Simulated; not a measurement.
System: Se vacancy in Rb2GeSe3 (C2/m) (charge state +2). These are PBE, PAW (plane waves to 420 eV) values and carry that method's errors.

Settings: 48 host sites, the relaxed PBE lattice, the Γ point alone, smearing 0.01 eV, spin-restricted, no image-charge correction. Static, classical nuclei. The charge state is imposed; whether it is stable for some Fermi level was not computed. Forms of the defect that were not tried may lie lower. The start lies 0.20 eV above the lowest site run (PBE).

One image of a converged migration path:

```
CELL_PARAMETERS angstrom
     14.33648     0.00000    -0.09520
      0.00000    14.51879     0.00000
     -5.87408     0.00000     8.51222
ATOMIC_POSITIONS crystal
  Rb 0.18388 0.99807 0.82400
  Rb 0.22088 0.49424 0.84133
  Rb 0.81422 0.00043 0.17733
  Rb 0.77470 0.50110 0.15127
  Rb 0.91187 0.23679 0.61939
  Rb 0.91141 0.76127 0.61734
  Rb 0.08725 0.23638 0.38391
  Rb 0.08385 0.76048 0.37978
  Ge 0.62227 0.25111 0.18491
  Ge 0.61948 0.74885 0.18023
  Ge 0.37846 0.24939 0.82137
  Ge 0.37581 0.74591 0.81631
  Se 0.20153 0.25157 0.78437
  Se 0.19970 0.74146 0.78103
  Se 0.79840 0.25494 0.21982
  Se 0.79600 0.74709 0.21680
  Se 0.99866 0.87344 0.00011
  Se 0.99877 0.12484 0.00142
  Se 0.04145 0.55691 0.95543
  Se 0.11235 0.99833 0.40296
  Se 0.07957 0.49564 0.37767
  Se 0.88567 0.99926 0.59883
  Se 0.87784 0.48954 0.55565
  Rb 0.67255 0.23348 0.81479
  Rb 0.67032 0.76435 0.81307
  Rb 0.32667 0.23233 0.18853
  Rb 0.32373 0.76261 0.18501
  Rb 0.40759 0.99875 0.62509
  Rb 0.41600 0.49710 0.65354
  Rb 0.58983 0.00005 0.37554
  Rb 0.57670 0.50142 0.34936
  Ge 0.11841 0.99867 0.18297
  Ge 0.14027 0.50463 0.22180
  Ge 0.87913 0.99918 0.81837
  Ge 0.85554 0.50698 0.75182
  Se 0.69988 0.99898 0.77414
  Se 0.70740 0.49206 0.76833
  Se 0.29757 0.99786 0.22686
  Se 0.31161 0.47958 0.26689
  Se 0.50156 0.12654 0.00428
  Se 0.49978 0.62248 0.00056
  Se 0.49938 0.37529 0.00133
  Se 0.49587 0.87105 0.99509
  Se 0.61946 0.25496 0.40711
  Se 0.61768 0.74617 0.40366
  Se 0.37927 0.25347 0.59754
  Se 0.37650 0.74063 0.59206
```
Cell charge +2.

**Question.** Which atoms (counted from 1) feel the largest forces?

**Answer.** 
| atom | element | Fx | Fy | Fz (eV/Å) |
|---|---|---|---|---|
| 19 | Se | -0.01 | 0.21 | 0.01 |
| 39 | Se | 0.00 | -0.06 | -0.02 |
| 23 | Se | 0.01 | -0.04 | 0.01 |
| 37 | Se | 0.00 | -0.03 | 0.02 |
| 2 | Rb | -0.03 | -0.02 | 0.00 |
